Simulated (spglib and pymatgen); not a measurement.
Total pair distribution g(r) of the ideal crystal, all pairs weighted alike, broadened by a Gaussian of σ = 0.08 Å:

```tsv
r (Å)	g(r)
1.7	0.00
1.8	0.05
1.9	0.66
2.0	3.01
2.1	4.31
2.2	1.71
2.3	0.17
2.4	0.00
2.5	0.00
2.6	0.04
2.7	0.54
2.8	1.87
2.9	2.41
3.0	2.61
3.1	1.73
3.2	0.50
3.3	0.13
3.4	0.33
3.5	0.95
3.6	1.55
3.7	1.22
3.8	0.29
3.9	0.07
4.0	0.31
4.1	0.87
4.2	0.94
4.3	0.38
4.4	0.29
4.5	0.99
4.6	2.36
4.7	2.41
4.8	1.34
4.9	0.96
5.0	1.77
5.1	2.52
5.2	1.59
5.3	0.46
5.4	0.05
5.5	0.00
5.6	0.02
5.7	0.19
5.8	0.63
5.9	0.88
6.0	0.77
```

Question: To which candidate does the pair distribution belong?
A) Ti2O3, Pnma (No. 62), a = 7.8289 Å, b = 2.8380 Å, c = 8.1451 Å, α = β = γ = 90.00°
B) TiBr4, P2₁/c (No. 14), a = 10.4442 Å, b = 7.0065 Å, c = 10.4711 Å, α = γ = 90.00°, β = 101.77°
C) Ti3O, P312 (No. 149), a = b = 5.1353 Å, c = 14.2353 Å, α = β = 90.00°, γ = 120.00°
D) Ti4O5, I4/m (No. 87), a = b = 6.6123 Å, c = 4.1506 Å, α = β = γ = 90.00°

Answer: D, Ti4O5, I4/m (No. 87), a = b = 6.6123 Å, c = 4.1506 Å, α = β = γ = 90.00°

Other candidates: Ti2O3, DFT-relaxed, Materials Project mp-1188323; Ti3O, DFT-relaxed, Materials Project mp-557812; TiBr4, DFT-relaxed, Materials Project mp-27634.

Structure: Materials Project mp-10734, relaxed with DFT. Analysis: spglib and pymatgen, 0.01 Å.
